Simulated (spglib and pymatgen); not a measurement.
**Er6I7 in C2/m**

Space group C2/m (No. 12); a = 22.079 Å, b = 3.951 Å, c = 12.472 Å, α = γ = 90.00°, β = 122.33°

| atom | site | symmetry | x | y | z |
|---|---|---|---|---|---|
| Er | 4i | m | 0.1323 | 0.0000 | 0.5532 |
| Er | 4i | m | 0.3123 | 0.0000 | 0.6241 |
| Er | 4i | m | 0.2366 | 0.0000 | 0.1941 |
| I | 4i | m | 0.1133 | 0.5000 | 0.0680 |
| I | 4i | m | 0.1655 | 0.0000 | 0.8345 |
| I | 4i | m | 0.0535 | 0.0000 | 0.2702 |
| I | 2d | 2/m | 0.0000 | 0.5000 | 0.5000 |

Q: Expand the sites to the full conventional cell.

A: 26 atoms, in fractional coordinates:

```
atom       x       y       z
----  ------  ------  ------
Er    0.1323  0.0000  0.5532
Er    0.3677  0.5000  0.4468
Er    0.6323  0.5000  0.5532
Er    0.8677  0.0000  0.4468
Er    0.1877  0.5000  0.3759
Er    0.3123  0.0000  0.6241
Er    0.6877  0.0000  0.3759
Er    0.8123  0.5000  0.6241
Er    0.2366  0.0000  0.1941
Er    0.2634  0.5000  0.8059
Er    0.7366  0.5000  0.1941
Er    0.7634  0.0000  0.8059
I     0.1133  0.5000  0.0680
I     0.3867  0.0000  0.9320
I     0.6133  0.0000  0.0680
I     0.8867  0.5000  0.9320
I     0.1655  0.0000  0.8345
I     0.3345  0.5000  0.1655
I     0.6655  0.5000  0.8345
I     0.8345  0.0000  0.1655
I     0.0535  0.0000  0.2702
I     0.4465  0.5000  0.7298
I     0.5535  0.5000  0.2702
I     0.9465  0.0000  0.7298
I     0.0000  0.5000  0.5000
I     0.5000  0.0000  0.5000
```

Coordinates from mp-571258 of the Materials Project (computed, not measured). By spglib and pymatgen, symprec 0.01 Å.
